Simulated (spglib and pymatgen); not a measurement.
Sr in P6₃/mmc

Space group P6₃/mmc (No. 194); a = b = 4.3012 Å, c = 7.0446 Å, α = β = 90.00°, γ = 120.00°

| atom | site | symmetry | x | y | z |
|---|---|---|---|---|---|
| Sr | 2c | -6m2 | 0.3333 | 0.6667 | 0.2500 |

Question: Describe the stacking of atomic layers parallel to (110) and the surface mesh of an ideal cut.

Answer: Surface mesh 7.045 Å × 7.450 Å, angle 90.0°, area 52.48 Å². The stacking repeats (up to a lateral shift) every 2.151 Å. Layers (atoms within 0.1 Å grouped), per mesh:

```
layer  height (Å)  atoms  gap to next (Å)
-----  ----------  -----  ---------------
1            0.00    Sr2             2.15
```

Coordinates from mp-139 of the Materials Project (computed, not measured). By spglib and pymatgen, symprec 0.01 Å.
